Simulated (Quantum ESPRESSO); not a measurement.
Entries from a set of simulations; values are calculated unless marked as measured.

```cif
data_nbco
_symmetry_space_group_name_H-M 'Pm-3m'
_symmetry_Int_Tables_number 221
_cell_length_a 3.0820
_cell_length_b 3.0820
_cell_length_c 3.0820
_cell_angle_alpha 90.000
_cell_angle_beta 90.000
_cell_angle_gamma 90.000
_cell_volume 29.28
loop_
_atom_site_label
_atom_site_type_symbol
_atom_site_symmetry_multiplicity
_atom_site_Wyckoff_symbol
_atom_site_fract_x
_atom_site_fract_y
_atom_site_fract_z
_atom_site_occupancy
Nb1 Nb 1 a 0.00000 0.00000 0.00000 1
Co1 Co 1 b 0.50000 0.50000 0.50000 1
_calc_subject 'Fixed-spin-moment curve of NbCo'
_calc_method 'PBE; plane waves with GBRV 1.5 PBE potentials, no spin-orbit coupling (and 1 further level or step)'
_calc_program 'Quantum ESPRESSO 7.5'
_calc_settings_of_one_run 'GBRV 1.5 PBE, potential files Co: co_pbe_v1.2.uspp.F.UPF, Nb: nb_pbe_v1.uspp.F.UPF, cutoff 544.23 eV, 10×10×10 k-mesh, 23 bands, fermi-dirac occupations, smearing width 0.05 eV, collinear spin, SCF threshold 4.00e-9, starting moments 0 2 μB'
_calc_cost '12 runs, 4.5 min in all on 2 MPI ranks of AMD EPYC 7R43, shared host (the runs of this entry)'
_calc_notes 'The run is spin-polarised, with a total moment of 1.74 μB a cell (absolute 1.79). The cell holds one seeded atom, so opposed orders, which may lie lower, cannot form in it.'
_calc_moment_of_the_free_run '1.74 μB a cell'
_calc_energy_at_zero_total_moment '106 meV a cell over the lowest'
_calc_delta_e_delta_m2_from_the_lowest_point_to_2p12_and_to_1p41_mu_b '385 and 158 meV/μB²'
```

[Logs and program files are shortened in this print: banners, set-up blocks, solver, clock and traceback lines can be left out without a mark of their own.]

[Logs are printed without paths, hosts, clocks, repeated set-up lines and the standing remarks that a program may print on its own settings, such as how far it seeks lower states.]

[Hosts, paths, dates, database ids (printed as entryN), source tags and the programs' standing remarks are cut or masked in the printed files.]

[Where a cell is said to come from a database of computed structures, the database is the Materials Project.]
